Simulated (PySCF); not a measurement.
Computed IR spectrum (relative IR intensity) of a molecule C5H6O2. Coordinates come from a ωB97X-D3(BJ)/def2-SVP optimisation. The values are those of a single conformer. All values below come from ωB97X-D3(BJ)/def2-SVP (PySCF). Frequencies are harmonic and unscaled.

ν (cm⁻¹): 191 (vw), 311 (vw), 411 (vw), 575 (vw), 649 (w), 718 (m), 729 (w), 886 (s), 893 (m), 965 (w), 974 (w), 1008 (w), 1011 (w), 1067 (s), 1109 (m), 1204 (m), 1235 (m), 1288 (vs), 1366 (s), 1415 (s), 1435 (w), 1680 (w), 1746 (s), 3099 (w), 3236 (w), 3256 (vw) (against the strongest line: vs over 80 %, s over 45 %, m over 15 %, w over 4 %, vw less)

Task: Which structure fits?
(A) C#C[C@H](C)C(=O)O
(B) C=C1COC=CO1
(C) O=C[C@@H]1CCC1=O
(D) C=CO[C@@H]1C=CO1

Result: D, C=CO[C@@H]1C=CO1
